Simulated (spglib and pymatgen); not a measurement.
# FeCu$_{2}$SnSe$_{4}$ structure problem

An unreduced description of a crystal follows.

```
CELL_PARAMETERS angstrom
      4.83584    -1.20511    10.17422
      3.28836    -4.49001     4.21293
      6.00202     0.55228     3.52036
ATOMIC_POSITIONS crystal
  Cu 0.63868 0.67609 0.75391
  Cu 0.13868 0.67609 0.75391
  Fe 0.88868 0.17609 0.25391
  Se 0.79227 0.17609 0.71433
  Se 0.25269 0.17609 0.79349
  Se 0.98509 0.71567 0.25391
  Se 0.52467 0.63651 0.25391
  Sn 0.38868 0.17609 0.25391
```

Question: Find the space group, the conventional cell and the occupied Wyckoff positions.

Answer: Tetragonal, point group -42m, Pearson symbol tI16; the primitive cell holds 8 atoms. Sites, in one of the equivalent choices of origin:

Space group I-42m (No. 121); a = b = 5.7679 Å, c = 11.3293 Å, α = β = γ = 90.00°

```json
[
 {"atom": "Fe", "site": "2a", "symmetry": "-42m", "x": "0.0000", "y": "0.0000", "z": "0.0000"},
 {"atom": "Cu", "site": "4d", "symmetry": "-4..", "x": "0.0000", "y": "0.5000", "z": "0.2500"},
 {"atom": "Sn", "site": "2b", "symmetry": "-42m", "x": "0.0000", "y": "0.0000", "z": "0.5000"},
 {"atom": "Se", "site": "8i", "symmetry": "..m", "x": "0.2698", "y": "0.2698", "z": "0.3662"}
]
```

The structure is the DFT-relaxed one (GGA, GGA+U or r2SCAN) of Materials Project entry mp-22612. By spglib and pymatgen, symprec 0.01 Å.
